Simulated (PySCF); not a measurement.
Gas-phase reaction: Cl + 3 GeHF3 + 3 GeF2 ⇌ GeH3Cl + 5 GeF3

Computed with PySCF and rigid-rotor harmonic-oscillator thermochemistry at 1 bar. † marks an energy on the PBE0/def2-TZVP geometry and frequencies; other levels use their own. MP2 freezes the core. 6-31G* has spherical d functions here. Open shells (unrestricted): Cl (multiplicity 2, electronic degeneracy 6), GeF3 (multiplicity 2); the rest are closed-shell singlets. Spin-orbit splitting is ignored; it lowers the true energy and changes the entropy of Cl. B3LYP is the form with VWN-RPA correlation. Ge: all electrons, no relativistic terms. GeHF3, GeF3: computed as isolated molecules; such fragments, hydroxides, amides, oligomers or adducts are transient or little studied in the gas. MP2 isn't extrapolated to the basis-set limit; its ΔH°(298 K) is 318.7 kJ in def2-SVP and 305.2 kJ in def2-TZVPP. The harmonic model lacks anharmonicity and excited electronic states, which grow with temperature; levels with a mode under 35 cm⁻¹ are left out.

ΔH° and ΔS° at 298 K: B3LYP/def2-TZVP† 347 kJ, -102 J/K; BLYP/def2-TZVP† 344 kJ, -102 J/K; HF/6-31G* 274 kJ, -107 J/K; MP2/def2-SVP† 319 kJ, -102 J/K; PBE0/def2-SVP† 297 kJ, -102 J/K.

**Question.** With the heat capacities included, give log10 K (1 bar) at 1000, 1400, 1600, 1800, 2000 K from B3LYP/def2-TZVP†, BLYP/def2-TZVP†, HF/6-31G*, MP2/def2-SVP†, PBE0/def2-SVP†.

**Answer.** 
```
T (K)  B3LYP/def2-TZVP†  BLYP/def2-TZVP†  HF/6-31G*  MP2/def2-SVP†  PBE0/def2-SVP†
-----  ----------------  ---------------  ---------  -------------  --------------
1000              -23.3            -23.2      -19.8          -21.9           -20.7
1400              -18.1            -18.0      -15.6          -17.0           -16.2
1600              -16.5            -16.4      -14.3          -15.5           -14.8
1800              -15.2            -15.1      -13.3          -14.3           -13.7
2000              -14.1            -14.1      -12.5          -13.4           -12.8
```
